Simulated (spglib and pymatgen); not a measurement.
```
CELL_PARAMETERS angstrom
      6.68087     0.00000     0.00000
     -3.34043     5.78580     0.00000
      0.00000     0.00000     4.69999
ATOMIC_POSITIONS crystal
  La 0.66667 0.33333 0.25000
  La 0.33333 0.66667 0.75000
  Au 0.15086 0.84914 0.25000
  Au 0.84914 0.15086 0.75000
  Au 0.30172 0.15086 0.75000
  Au 0.69828 0.84914 0.25000
  Au 0.15086 0.30172 0.25000
  Au 0.84914 0.69828 0.75000
```

### Question
Give the reciprocal lattice vectors (with 2π) and the volume of the Brillouin zone.

### Answer
rows in 1/Å:
```
0.9405  0.5430  0.0000
0.0000  1.0860  0.0000
0.0000  0.0000  1.3369
```

Zone volume 1.365 Å⁻³.

### Question
How many irreducible k-points remain of a Γ-centred 8×8×9 mesh, with time reversal?

### Answer
50 of 576.

Coordinates from mp-864901 of the Materials Project (computed, not measured). (spglib and pymatgen; tolerance 0.01 Å.)
